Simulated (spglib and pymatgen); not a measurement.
Total pair distribution g(r) of the ideal crystal, all pairs weighted alike, broadened by a Gaussian of σ = 0.08 Å:

(r (Å), g(r)): (0.9, 0.00); (1.0, 0.01); (1.1, 0.24); (1.2, 2.10); (1.3, 3.98); (1.4, 1.60); (1.5, 0.14); (1.6, 0.00); (1.7, 0.00); (1.8, 0.00); (1.9, 0.00); (2.0, 0.01); (2.1, 0.24); (2.2, 1.11); (2.3, 1.08); (2.4, 0.26); (2.5, 0.44); (2.6, 1.05); (2.7, 1.35); (2.8, 1.71); (2.9, 0.94); (3.0, 0.72); (3.1, 1.05); (3.2, 1.28); (3.3, 1.78); (3.4, 1.77); (3.5, 1.23); (3.6, 0.86); (3.7, 0.67); (3.8, 0.77); (3.9, 0.67); (4.0, 0.59); (4.1, 0.56); (4.2, 0.79); (4.3, 1.50); (4.4, 2.00); (4.5, 1.61); (4.6, 0.74); (4.7, 0.46); (4.8, 0.59); (4.9, 0.66); (5.0, 0.56); (5.1, 0.75); (5.2, 1.35); (5.3, 1.52); (5.4, 1.26); (5.5, 0.84); (5.6, 0.81); (5.7, 0.90); (5.8, 0.90); (5.9, 0.96); (6.0, 0.88)

Problem. Which structure gives this pair distribution?
A) PbCO3, P2₁/c (No. 14), a = 5.2602 Å, b = 8.5654 Å, c = 6.2813 Å, α = γ = 90.00°, β = 90.08°
B) Pb3SO6, Cmcm (No. 63), a = 10.3901 Å, b = 12.3743 Å, c = 6.0318 Å, α = β = γ = 90.00°
C) CaPbO3, Pnma (No. 62), a = 5.9280 Å, b = 8.1782 Å, c = 5.6780 Å, α = β = γ = 90.00°

Solution. A, PbCO3, P2₁/c (No. 14), a = 5.2602 Å, b = 8.5654 Å, c = 6.2813 Å, α = γ = 90.00°, β = 90.08°

Other candidates: CaPbO3, DFT-relaxed, Materials Project mp-20079; Pb3SO6, DFT-relaxed, Materials Project mp-22577.

Coordinates from mp-1105697 of the Materials Project (computed, not measured). By spglib and pymatgen, symprec 0.01 Å.
